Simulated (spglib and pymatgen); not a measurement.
Sr3Fe2Br2O5: a form to analyse

Sr3Fe2Br2O5: tetragonal, a = 4.0103 Å, b = 4.0103 Å, c = 26.7223 Å, α = 90.00°, β = 90.00°, γ = 90.00°.

### Question
Compute d for (-2 3 2) and (0 3 -1) and their interplanar angle.

### Answer
d(-2 3 2) = 1.108 Å, d(0 3 -1) = 1.335 Å, angle between normals 34.5°; both lie in the zone [-9 -2 -6].

### Question
Compute d for (331) and (-1 2 0) and their interplanar angle.

### Answer
d(331) = 0.945 Å, d(-1 2 0) = 1.793 Å, angle between normals 71.6°; both lie in the zone [-2 -1 9].

### Question
Give the spacings of the planes (-1 -1 2) and (3 2 -2) and the angle between them.

### Answer
d(-1 -1 2) = 2.774 Å, d(3 2 -2) = 1.108 Å, angle between normals 166.7°; both lie in the zone [-2 4 1].

The structure is the DFT-relaxed one (GGA, GGA+U or r2SCAN) of Materials Project entry mp-23105. Worked out with spglib and pymatgen to 0.01 Å.
